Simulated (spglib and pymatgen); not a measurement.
**Rb$_{3}$PdF$_{5}$: a form to analyse**

```cif
data_F10Pd2Rb6
_chemical_formula_sum 'Rb6 Pd2 F10'
_space_group_name_H-M_alt 'P4/mbm'
_space_group_IT_number 127
_space_group_name_Hall '-P 4 2ab'
_cell_length_a 7.42276
_cell_length_b 7.42276
_cell_length_c 6.39199
_cell_angle_alpha 90.000
_cell_angle_beta 90.000
_cell_angle_gamma 90.000
loop_
_atom_site_label
_atom_site_type_symbol
_atom_site_symmetry_multiplicity
_atom_site_Wyckoff_symbol
_atom_site_fract_x
_atom_site_fract_y
_atom_site_fract_z
_atom_site_occupancy
Rb1 Rb 2 a 0.00000 0.00000 0.00000 1
Rb2 Rb 4 h 0.32729 0.17271 0.50000 1
Pd1 Pd 2 d 0.00000 0.50000 0.00000 1
F1 F 8 k 0.13454 0.36546 0.21329 1
F2 F 2 b 0.50000 0.50000 0.50000 1
```

Q: Which lines does a powder of this crystal give with neutron radiation (λ = 1.5401 Å)?

A: Simulated powder pattern, neutron, λ = 1.5401 Å (kinematic, ideal powder, no thermal factors, coherent scattering alone; the 30 strongest lines at most, above 1 %, up to 2θ = 90°):

| 2θ (°) | I/Imax (%) | hkl |
|---|---|---|
| 27.76 | 32 | (201) |
| 30.31 | 50 | (211) |
| 32.77 | 17 | (112) |
| 34.13 | 27 | (220) |
| 37.08 | 15 | (202) |
| 38.30 | 53 | (310) |
| 39.08 | 100 | (212) |
| 43.93 | 13 | (320) |
| 44.63 | 32 | (222) |
| 49.26 | 15 | (203) |
| 52.23 | 12 | (330) |
| 52.77 | 15 | (411) |
| 55.28 | 25 | (420) |
| 57.35 | 45 | (402) |
| 57.62 | 22 | (004) |
| 58.43 | 28 | (313) |
| 58.80 | 18 | (412) |
| 63.04 | 26 | (422) |
| 66.77 | 23 | (403) |
| 68.69 | 17 | (224) |
| 69.43 | 11 | (333) |
| 71.32 | 26 | (314) |
| 71.87 | 26 | (440) |
| 74.95 | 39 | (522) |
| 76.16 | 13 | (531) |
| 76.99 | 22 | (600) |
| 80.40 | 34 | (215) |
| 81.25 | 29 | (532) |
| 83.74 | 16 | (602) |
| 83.97 | 26 | (424) |

Coordinates from mp-8201 of the Materials Project (computed, not measured). By spglib and pymatgen, symprec 0.01 Å.
